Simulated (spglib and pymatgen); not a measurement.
## Co(BW)$_{2}$ in Immm

Space group Immm (No. 71); a = 3.1706 Å, b = 4.5440 Å, c = 7.0701 Å, α = β = γ = 90.00°

| atom | site | symmetry | x | y | z |
|---|---|---|---|---|---|
| Co | 2a | mmm | 0.0000 | 0.0000 | 0.0000 |
| B | 4h | m2m | 0.0000 | 0.2071 | 0.5000 |
| W | 4j | mm2 | 0.0000 | 0.5000 | 0.2011 |

Q: Describe the stacking of atomic layers parallel to (110) and the surface mesh of an ideal cut.

A: Surface mesh 4.491 Å × 4.491 Å, angle 103.8°, area 19.59 Å². The stacking repeats (up to a lateral shift) every 2.600 Å. Layers (atoms within 0.1 Å grouped), per mesh:

```
layer  height (Å)  atoms  gap to next (Å)
-----  ----------  -----  ---------------
1            0.00      B             0.54
2            0.54     Co             0.54
3            1.08      B             0.76
4            1.84     W2             0.76
```

The structure is the DFT-relaxed one (GGA, GGA+U or r2SCAN) of Materials Project entry mp-7573. By spglib and pymatgen, symprec 0.01 Å.
